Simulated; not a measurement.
## 1T-SbTeBr monolayer in a perpendicular field

What dipole does a perpendicular field induce in the 1T-SbTeBr monolayer, and does the gap follow? A positive field points along +c.

Method: plane-wave DFT, PBE-D3(BJ), built-in PAW.

**1. The structure**

The cell holds 3 atoms: 1 Br, 1 Sb and 1 Te. Its edges and angles: a = 4.197 Å, b = 4.197 Å, c = 37.012 Å, α = 90.0°, β = 90.0°, γ = 120.0°. Vacuum lies along c.

**2. Relaxation**

The starting cell is a guess, so the in-plane lattice and the atoms are relaxed first, with the slab cut off from its images along the normal.

The input, input.yaml:

```yaml
crystal:
  lattice:
    - [4.1965, 0.0, 0.0]
    - [-2.09825, 3.634275607, 0.0]
    - [0.0, 0.0, 37.0120004011]
  atoms:
    - { symbol: Br, position: [0.6666666667, 0.3333333333, 0.4593104889] }
    - { symbol: Sb, position: [0.0, 0.0, 0.4974270725] }
    - { symbol: Te, position: [0.3333333333, 0.6666666667, 0.5406895111] }
  periodic: [true, true, false]
kpoints:
  mp_grid: { grid: [12, 12, 1] }
hamiltonian:
  xc: pbe
  dispersion: d3bj
scf:
  occupations: { method: fermi_dirac, width: 0.05 }
  convergence: { dr2_threshold: 1.0e-09 }
relax:
  f_tol: 0.004
  max_steps: 90
  cell: {}
output:
  write_potential: true
  write_density: true
  volumetric_format: npy
```

The run is started by

```bash
dft run input.yaml --threads 2 --pin off --max-ram 3072MiB --backend cpu --events-out ev --progress --plain --runs-dir out
```

Numbers of over 12 decimals in the logs are rounded to 6 here.

The program printed:

```text
Warning: relax.cell: scf.convergence.dr2_threshold = 1e-9 eV is looser than the 1.77187515534e-10 eV advised for a relaxation that steers and ends on the stress (1e-10 eV for each atom of the cell: 3, times the square of relax.cell.stress_2d_tol = 0.05 N/m over 13.0 Å (the atoms' height at the walk's start and 5 Å past either face), 3.843e-2 GPa, over a crystal's default 0.05). What an SCF threshold leaves in a stress goes as its square root, and in the free energy as the threshold itself, and one threshold admits the most on a small cell: [figures from the program's tests cut] Set scf.convergence.dr2_threshold to 1.77187515534e-10 eV or tighter. [rest of the remark cut]
Engine: dft, x86_64-unknown-linux-gnu
Pseudopotentials: kind: paw
Pseudopotential: Br, paw, valence charge 7, recommended cutoff 420 eV (normal), Br.paw
Pseudopotential: Sb, paw, valence charge 15, recommended cutoff 420 eV (normal), Sb.paw
Pseudopotential: Te, paw, valence charge 16, recommended cutoff 420 eV (normal), Te.paw
Functional definition: PBE
  parameter kappa = 0.804
  parameter beta = 0.066725
  exchange = pbe_x(kappa = kappa, mu = beta*pi^2/3)
  correlation = pbe_c(beta = beta)
Crystal: 3 atoms, lattice volume = 564.479 Å³
Basis set: ecut = 420 eV, 10869 PW (Γ), exchange–correlation on 60×60×500 points (8 copies of the dense FFT grid, shifted against one another)
Bands: 23, of which v1, the nominal top of the filled ones, is band 19 counted from 1 (18 counted from 0)
Symmetry: 6 space group operations
Space group: P3m1 (ITA 156), of the structure as read, at distance tolerance 8.3e-5 Å
k-points: 19 of 144 (time reversal used)
Non-local potential: Br, projectors of the file, l = 0: 2, l = 1: 2, l = 2: 2
Non-local potential: Sb, projectors of the file, l = 0: 2, l = 1: 2, l = 2: 2, l = 3: 2
Non-local potential: Te, projectors of the file, l = 0: 2, l = 1: 2, l = 2: 2, l = 3: 2
PAW form: soft (Blöchl's): semilocal exchange-correlation on the pseudo side does not see the compensation charge
PAW one-centre angular grid: Br, 110 points (default); XC on 64 Gauss nodes
PAW one-centre angular grid: Sb, 590 points (default); XC on 64 Gauss nodes
PAW one-centre angular grid: Te, 590 points (default); XC on 64 Gauss nodes
Initial density: superposition of atomic densities (neutral atoms: chi_scale 0, normalization atom), corrected by the library's trained network
Initial wavefunctions: pseudopotential atomic-orbital guess
Functional: x = pbe(κ = 0.804, μ = 0.219515), c = pbe(β = 0.066725)
SCF iter   1: F=—  HF=-16249.106949 eV  |F-HF|=—  |Δ(HF+E_count)|=         —  Δρ=1.11e-3  dr2=1.30e-1  ethr=1.77e-3  ⟨swp⟩=17.8  Hψ=3731  notcnv=0
preconditioner: auto → Resta (q_TF=auto, 1.740 Å⁻¹)  ε∞=1.6  [insulator: Δε(μ)=0.981 eV  Ē_g=7.953 eV  σ=0.050 eV  W_gap=1.00  n_scr=38 (ndim 8)  ℏωp=6.3 eV  f_vac=0.809  D(μ)=0.00/eV (n_scr^D=0)  ε∞_Penn≈1.6  vacuum switching on, ρ_ref=4.6e-3 e/Å³]
SCF iter   2: F=—  HF=-16249.158583 eV  |F-HF|=—  |Δ(HF+E_count)|=   5.16e-2  Δρ=3.06e-3  dr2=6.92e-1  ethr=3.43e-4  ⟨swp⟩=5.4  Hψ=1173  notcnv=0  recentre
SCF iter   3: F=—  HF=-16249.095379 eV  |F-HF|=—  |Δ(HF+E_count)|=   6.32e-2  Δρ=4.96e-4  dr2=8.25e-3  ethr=3.43e-4  ⟨swp⟩=5.3  Hψ=968  notcnv=0
SCF iter   4: F=—  HF=-16249.095454 eV  |F-HF|=—  |Δ(HF+E_count)|=   7.60e-5  Δρ=2.31e-4  dr2=9.08e-4  ethr=2.17e-5  ⟨swp⟩=3.7  Hψ=1006  notcnv=0
SCF iter   5: F=—  HF=-16249.095537 eV  |F-HF|=—  |Δ(HF+E_count)|=   8.29e-5  Δρ=1.20e-4  dr2=7.95e-5  ethr=2.39e-6  ⟨swp⟩=2.4  Hψ=619  notcnv=0
SCF iter   6: F=—  HF=-16249.095602 eV  |F-HF|=—  |Δ(HF+E_count)|=   6.50e-5  Δρ=2.94e-5  dr2=1.14e-5  ethr=2.09e-7  ⟨swp⟩=3.1  Hψ=944  notcnv=0  defer=1
SCF iter   7: F=—  HF=-16249.095601 eV  |F-HF|=—  |Δ(HF+E_count)|=   1.18e-6  Δρ=1.58e-5  dr2=2.66e-6  ethr=3.00e-8  ⟨swp⟩=3.1  Hψ=774  notcnv=0
SCF iter   8: F=—  HF=-16249.095463 eV  |F-HF|=—  |Δ(HF+E_count)|=   1.38e-4  Δρ=4.22e-6  dr2=2.00e-7  ethr=6.99e-9  ⟨swp⟩=2.6  Hψ=840  notcnv=0
SCF iter   9: F=—  HF=-16249.095463 eV  |F-HF|=—  |Δ(HF+E_count)|=   3.06e-9  Δρ=9.45e-7  dr2=8.22e-9  ethr=5.26e-10  ⟨swp⟩=2.9  Hψ=798  notcnv=0
SCF iter  10: F=-16249.095463 eV  HF=-16249.095463 eV  |F-HF|=7.20e-10  |Δ(HF+E_count)|=   4.63e-9  Δρ=2.02e-7  dr2=5.07e-10  ethr=2.63e-12  ⟨swp⟩=10.1  Hψ=3625  notcnv=0
SCF 1 converged in 10 iterations: F = -16249.095463 eV  dr2 = 5.07e-10
  greatest PAW one-centre occupation: 0.998 electrons in one spin orbital (limit 2), on the Te atom at site 2 (counted from 0), in its partial waves of l = 2
relax step   1: F+E_penalty+E_count = -16249.09546285 eV  Δ(F+E_penalty+E_count) = +0.000e0 eV  max|allowed force component| = 1.766e0 eV/Å  Δτ_max = 0.0000 Å  P = +3.600 N/m  Ω = 564.479 Å³  fix = [c, alpha, beta]  reactions: c +0.000 N/m  (10 SCF iters, accepted)
Crystal: 3 atoms, lattice volume = 569.462 Å³
Basis set: ecut = 420 eV, 11025 PW (Γ), exchange–correlation on 60×60×500 points (8 copies of the dense FFT grid, shifted against one another)
Initial density: handed on by an earlier stage of this run
Initial wavefunctions: those handed on with the density
iter 1 solved again at ethr=4.12e-4 eV; its pass at ethr=3.10e-3 eV (dr2=1.57e-1 eV) is discarded
SCF iter   1: F=—  HF=-16249.472068 eV  |F-HF|=—  |Δ(HF+E_count)|=         —  Δρ=2.20e-3  dr2=1.77e-1  ethr=4.12e-4  ⟨swp⟩=2.3  Hψ=3423  notcnv=0
eigensolver tolerance schedule calibrated: the retry pair's looser diagonalisation under-reported the residual by θ = 0.11 (0.13/decade); ethr = c·dr2/N_el runs at the constant in force after the calibration composes with the one it found (an armed cap, an earlier calibration), c = 6.1e-2
preconditioner: auto → Resta (q_TF=auto, 1.738 Å⁻¹)  ε∞=1.7  [insulator: Δε(μ)=1.357 eV  Ē_g=7.595 eV  σ=0.050 eV  W_gap=1.00  n_scr=38 (ndim 8)  ℏωp=6.2 eV  f_vac=0.800  D(μ)=0.00/eV (n_scr^D=0)  ε∞_Penn≈1.7  vacuum switching on, ρ_ref=4.2e-3 e/Å³]
SCF iter   2: F=—  HF=-16249.532571 eV  |F-HF|=—  |Δ(HF+E_count)|=   6.05e-2  Δρ=3.67e-3  dr2=9.86e-1  ethr=2.83e-4  ⟨swp⟩=6.0  Hψ=1159  notcnv=0  recentre
SCF iter   3: F=—  HF=-16249.454237 eV  |F-HF|=—  |Δ(HF+E_count)|=   7.83e-2  Δρ=1.30e-3  dr2=3.58e-2  ethr=2.83e-4  ⟨swp⟩=4.9  Hψ=949  notcnv=0
SCF iter   4: F=—  HF=-16249.450166 eV  |F-HF|=—  |Δ(HF+E_count)|=   4.07e-3  Δρ=4.42e-4  dr2=7.45e-4  ethr=5.73e-5  ⟨swp⟩=2.6  Hψ=684  notcnv=0
SCF iter   5: F=—  HF=-16249.450235 eV  |F-HF|=—  |Δ(HF+E_count)|=   6.85e-5  Δρ=1.05e-4  dr2=5.38e-5  ethr=1.19e-6  ⟨swp⟩=3.2  Hψ=962  notcnv=0
[...]
SCF iter   4: F=—  HF=-16249.486242 eV  |F-HF|=—  |Δ(HF+E_count)|=   1.29e-3  Δρ=2.66e-4  dr2=3.14e-4  ethr=3.00e-5  ⟨swp⟩=2.3  Hψ=620  notcnv=0
SCF iter   5: F=—  HF=-16249.486223 eV  |F-HF|=—  |Δ(HF+E_count)|=   1.97e-5  Δρ=6.07e-5  dr2=2.80e-5  ethr=8.25e-7  ⟨swp⟩=3.1  Hψ=741  notcnv=0
SCF iter   6: F=—  HF=-16249.486226 eV  |F-HF|=—  |Δ(HF+E_count)|=   3.09e-6  Δρ=2.65e-5  dr2=2.62e-6  ethr=7.37e-8  ⟨swp⟩=3.0  Hψ=699  notcnv=0
SCF iter   7: F=—  HF=-16249.486092 eV  |F-HF|=—  |Δ(HF+E_count)|=   1.34e-4  Δρ=3.81e-6  dr2=9.88e-8  ethr=6.89e-9  ⟨swp⟩=2.9  Hψ=718  notcnv=0
SCF iter   8: F=—  HF=-16249.486092 eV  |F-HF|=—  |Δ(HF+E_count)|=   3.63e-8  Δρ=7.89e-7  dr2=3.04e-9  ethr=2.60e-10  ⟨swp⟩=3.3  Hψ=858  notcnv=0
SCF iter   9: F=-16249.486092 eV  HF=-16249.486092 eV  |F-HF|=3.84e-10  |Δ(HF+E_count)|=   5.31e-9  Δρ=2.15e-7  dr2=2.88e-10  ethr=2.63e-12  ⟨swp⟩=12.0  Hψ=3368  notcnv=0
SCF 3 converged in 9 iterations: F = -16249.486092 eV  dr2 = 2.88e-10
relax step   3: F+E_penalty+E_count = -16249.48609216 eV  Δ(F+E_penalty+E_count) = -3.600e-2 eV  max|allowed force component| = 2.224e-1 eV/Å  Δτ_max = 0.0949 Å  P = -0.527 N/m  Ω = 568.785 Å³  energy of the carried Pulay correction = -1.107e-4 eV  fix = [c, alpha, beta]  reactions: c -0.000 N/m  (9 SCF iters, accepted)
[...]
relax step   4: F+E_penalty+E_count = -16249.49117420 eV  Δ(F+E_penalty+E_count) = -5.082e-3 eV  max|allowed force component| = 6.059e-2 eV/Å  Δτ_max = 0.0105 Å  P = -0.321 N/m  Ω = 564.510 Å³  energy of the carried Pulay correction = -7.920e-7 eV  fix = [c, alpha, beta]  reactions: c -0.000 N/m  (8 SCF iters, accepted)
[...]
relax step   5: F+E_penalty+E_count = -16249.49351571 eV  Δ(F+E_penalty+E_count) = -2.342e-3 eV  max|allowed force component| = 2.914e-2 eV/Å  Δτ_max = 0.0142 Å  P = -0.034 N/m  Ω = 557.440 Å³  energy of the carried Pulay correction = +1.828e-4 eV  fix = [c, alpha, beta]  reactions: c -0.000 N/m  (9 SCF iters, accepted)
[...]
relax step   6: F+E_penalty+E_count = -16249.49362154 eV  Δ(F+E_penalty+E_count) = -1.058e-4 eV  max|allowed force component| = 1.621e-3 eV/Å  Δτ_max = 0.0026 Å  P = -0.005 N/m  Ω = 556.457 Å³  energy of the carried Pulay correction = +2.084e-4 eV  fix = [c, alpha, beta]  reactions: c -0.000 N/m  (7 SCF iters, accepted)
Initial wavefunctions: pseudopotential atomic-orbital guess (no wavefunctions were taken with the density)
iter 1 solved again at ethr=2.56e-6 eV; its pass at ethr=3.10e-3 eV (dr2=9.74e-4 eV) is discarded
SCF iter   1: F=—  HF=-16249.493565 eV  |F-HF|=—  |Δ(HF+E_count)|=         —  Δρ=4.71e-6  dr2=2.14e-8  ethr=2.56e-6  ⟨swp⟩=5.1  Hψ=5107  notcnv=0
eigensolver tolerance schedule: the retry pair's looser diagonalisation over-reported the residual by 45585.45 of it (diagonalisation noise at an unbounded share of the residual, at the tolerance the schedule requests for it); recorded, not acted on — ethr = c·dr2/N_el stays at c = 1.0e-1
preconditioner: auto → Resta (q_TF=auto, 1.744 Å⁻¹)  ε∞=1.6  [insulator: Δε(μ)=1.459 eV  Ē_g=8.533 eV  σ=0.050 eV  W_gap=1.00  n_scr=26 (ndim 8)  ℏωp=6.7 eV  f_vac=0.795  D(μ)=0.00/eV (n_scr^D=0)  ε∞_Penn≈1.6  vacuum switching on, ρ_ref=5.3e-3 e/Å³]
SCF iter   2: F=—  HF=-16249.493428 eV  |F-HF|=—  |Δ(HF+E_count)|=   1.37e-4  Δρ=2.65e-6  dr2=1.39e-8  ethr=5.62e-11  ⟨swp⟩=5.9  Hψ=1811  notcnv=0
SCF iter   3: F=—  HF=-16249.493428 eV  |F-HF|=—  |Δ(HF+E_count)|=   1.12e-8  Δρ=1.11e-6  dr2=3.94e-9  ethr=3.66e-11  ⟨swp⟩=3.5  Hψ=809  notcnv=0
SCF iter   4: F=—  HF=-16249.493428 eV  |F-HF|=—  |Δ(HF+E_count)|=   3.01e-9  Δρ=2.56e-7  dr2=4.16e-9  ethr=1.04e-11  ⟨swp⟩=2.9  Hψ=757  notcnv=0
SCF iter   5: F=—  HF=-16249.493428 eV  |F-HF|=—  |Δ(HF+E_count)|=  1.64e-10  Δρ=3.26e-7  dr2=6.47e-9  ethr=1.04e-11  ⟨swp⟩=1.8  Hψ=490  notcnv=0
SCF iter   6: F=—  HF=-16249.493428 eV  |F-HF|=—  |Δ(HF+E_count)|=  4.37e-10  Δρ=1.47e-7  dr2=1.13e-9  ethr=1.04e-11  ⟨swp⟩=1.4  Hψ=460  notcnv=0
SCF iter   7: F=-16249.493428 eV  HF=-16249.493428 eV  |F-HF|=2.18e-11  |Δ(HF+E_count)|=  6.55e-11  Δρ=5.29e-8  dr2=3.57e-11  ethr=2.63e-12  ⟨swp⟩=14.2  Hψ=3300  notcnv=0
SCF 7 converged in 7 iterations: F = -16249.493428 eV  dr2 = 3.57e-11
relax step   7: F+E_penalty+E_count = -16249.49342821 eV  Δ(F+E_penalty+E_count) = +1.933e-4 eV  max|allowed force component| = 1.651e-3 eV/Å  Δτ_max = 0.0000 Å  P = -0.005 N/m  Ω = 556.457 Å³  fix = [c, alpha, beta]  reactions: c -0.000 N/m  stress off target by 5.39e-3 N/m on what of the cell is left free  SCF on the basis re-selected at this cell (its energy is not comparable with the rows above)  (7 SCF iters)
basis re-selected at this cell: Δ(F+E_penalty+E_count) = +1.933e-4 eV, ΔP = -0.001 N/m vs the last step (what re-selecting the basis moved, of the pressure what is left beyond the Pulay correction that the steps carried, after the strain that the cell walked since its last selection, with what the two solves' SCF thresholds leave and, on support functions, any second-order correction that the steps lacked; it is no m [...]
WARN: The output density's exchange-correlation potential varies sharply where the density is thin. Do not read a vacuum level from v_tot or v_xc, or from such a field of the output density. On a cell that repeats whose density bears no net charge and no dipole along the vacuum's axis use v_es (v_loc + v_h of the components); under efield.dipole_correction with no amplitude use v_es + v_field, which holds any externa [...]
SCF converged after 7 iterations
Free energy (F): -16249.493428 eV
Harris-Foulkes:  -16249.493428 eV  (|F-HF|=2.18e-11)
Internal energy: -16249.493428 eV  (E = F + TS)
E sigma→0 (E₀):  -16249.493428 eV
Entropy (-TS):   -0.000000 eV (-0.000 meV/atom)
Fermi energy:    -4.957482 eV
--- Per-component energies (eV) ---
  E_band       = -959.625182
  E_kinetic    = 518.518850
  E_local      = -69623.962173  (includes V_loc(G=0)·N_el)
  E_nonlocal   = 120.747789
  E_hartree    = 34604.735299
  E_xc         = -526.092747
  E_vxc        = -302.247198  (∫ρ·V_xc dr)
  E_paw        = -11482.262556  (= ΣΔE_a)
  E_vpaw       = -882.152999  (= ΣTr[D̂ρ^β])
  E_aug_tail   = -0.000196  (compensation charges beyond the density's cutoff)
  E_ewald      = 30139.596157
  E_disp       = -0.773851  (pairwise vdW)
  E_smearing   = -0.000000  (= −TS)
  E_closure    = -0.000000  (closes the sum)
  Σ components = -16249.493428   (vs F -16249.493428, Δ=0.00e0)
--- Forces (eV/Å), atoms counted from 1 ---
  atom   1  Br     0.00000000     0.00000000    -0.00036744
  atom   2  Sb     0.00000000    -0.00000000    -0.00128348
  atom   3  Te     0.00000000    -0.00000000     0.00165086
  max |Σ_I F_I| component: 6.54e-8 eV/Å
--- 2D stress c σ (N/m, compression-positive) ---
       -0.005393       0.000000      -0.000000
        0.000000      -0.005393      -0.000000
       -0.000000      -0.000000      -0.000000
  P = ½ c Tr σ = -0.0054 N/m
--- Band table (eV; the first three rows and the last of 19) ---
  k-point 0: bands = [... 15 lower, -7.5296, -6.3234, -6.3234, -6.2034, -4.2997, -3.5207, -3.5207, -0.9566]
  k-point 1: bands = [... 15 lower, -7.6144, -6.8252, -6.3779, -5.9101, -3.9529, -3.5127, -3.4036, -0.8683]
  k-point 2: bands = [... 15 lower, -7.8288, -7.2848, -6.5084, -5.7783, -3.8971, -3.1362, -2.9041, -0.6538]
  k-point 18: bands = [... 15 lower, -9.3140, -7.5179, -7.1790, -6.2181, -3.1960, -2.2921, -2.1045, 1.2640]
  the weakly bound empty levels are not read free of the cell's end (no_gap_told)
--- Relaxed structure (6 steps of the walk, 6 accepted, 1 SCFs on fresh bases) ---
  F+E_penalty+E_count = -16249.49342821 eV   max|allowed force component| = 1.651e-3 eV/Å   (the final SCF, on the basis selected at the relaxed cell)
  cell:  # Å, volume = 556.4574 Å³
    - [4.166577, 0, 0]
    - [-2.083288, 3.608361, 0]
    - [0, 0, 37.0120004011]
  atoms:
    - { symbol: Br, position: [0.666667, 0.333333, 0.450889] }
    - { symbol: Sb, position: [3.752281219763783e-18, 0, 0.499726] }
    - { symbol: Te, position: [0.333333, 0.666667, 0.546812] }
```

Wall time 89 s (2 threads of Intel Xeon Platinum 8259CL at 2.50GHz (Skylake/Cascade Lake), shared host); peak memory 0.84 GiB; 2.9 min of CPU time.

The steps of the relaxation:

```csv
step,energy less that of the first step (eV),largest force component (eV/Å),volume (Å³)
1,0.0000,1.7660,564.48
2,-0.3546,0.5476,569.46
3,-0.3906,0.2224,568.78
4,-0.3957,0.0606,564.51
5,-0.3981,0.0291,557.44
6,-0.3982,0.0016,556.46
7*,-0.3980,0.0017,556.46
```

Relaxation steps marked * repeat the geometry before them on a plane-wave basis chosen anew for their cell, so energy and pressure can jump there.

Forces are held to the 6 operations that the run works with; a distortion that breaks them can't arise in this run.

```
cell as run  before  after  change
      a (Å)   4.197  4.167  -0.7 %
      b (Å)   4.197  4.167  -0.7 %
```

The atoms that moved most (Å, along periodic axes as changes of fractional coordinates times the final cell, across vacuum about the mean position):

```
atom     dx     dy      dz  length
 Br1  0.000  0.000  -0.312   0.312
 Te3  0.000  0.000   0.227   0.227
 Sb2  0.000  0.000   0.085   0.085
```

The relaxed structure:

```
Br Sb Te
1.0
     4.16658    0.00000    0.00000
    -2.08329    3.60836    0.00000
     0.00000    0.00000   37.01200
Br Sb Te
1 1 1
Direct
  0.66667 0.33333 0.45089
  0.00000 0.00000 0.49973
  0.33333 0.66667 0.54681
```

The lattice constant a goes from 4.197 to 4.167 Å.

[end of part 1 of 2]

[Logs are printed without paths, hosts, clocks, repeated set-up lines and the standing remarks that a program may print on its own settings, such as how far it seeks lower states.]

[Hosts, paths, dates, database ids (printed as entryN), source tags and the programs' standing remarks are cut or masked in the printed files.]

[Maps of the electrostatic potential energy from the program leave out the sawtooth potential of an applied field or a dipole correction, so their vacuum need not be flat; planar profiles and work functions include it.]
